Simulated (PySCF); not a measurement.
Gas-phase reaction: 3 NH3 + 3 Si → trisilylamine + N2

Method: PySCF energies plus ideal-gas RRHO corrections (1 bar). † marks an energy on the PBE0/def2-TZVP geometry and frequencies; other levels use their own. CCSD(T) freezes the core. 6-31G* has spherical d functions here. Open shells (unrestricted): Si (multiplicity 3); the rest are closed-shell singlets. Spin-orbit splitting is ignored; it lowers the true energy and changes the entropy of Si. B3LYP is the form with VWN-RPA correlation. CCSD(T) isn't extrapolated to the basis-set limit.

```tsv
level	ΔH°(298 K), kJ
B3LYP/6-31G*	[?]
B3LYP/def2-TZVP†	[?]
CCSD(T)/def2-SVP†	-1245
HF/6-31G*	[?]
M06-2X/def2-TZVP†	-1345
PBE/def2-SVP	-1279
PBE/def2-TZVP†	-1256
r2SCAN/def2-TZVP†	-1316
LDA/def2-TZVP†	[?]
ωB97X-V/def2-TZVP†	-1378
```

Question: Complete the blanks.

Answer: 
- B3LYP/6-31G*, ΔH°(298 K), kJ: -1258
- B3LYP/def2-TZVP†, ΔH°(298 K), kJ: -1260
- HF/6-31G*, ΔH°(298 K), kJ: -1069
- LDA/def2-TZVP†, ΔH°(298 K), kJ: -1400
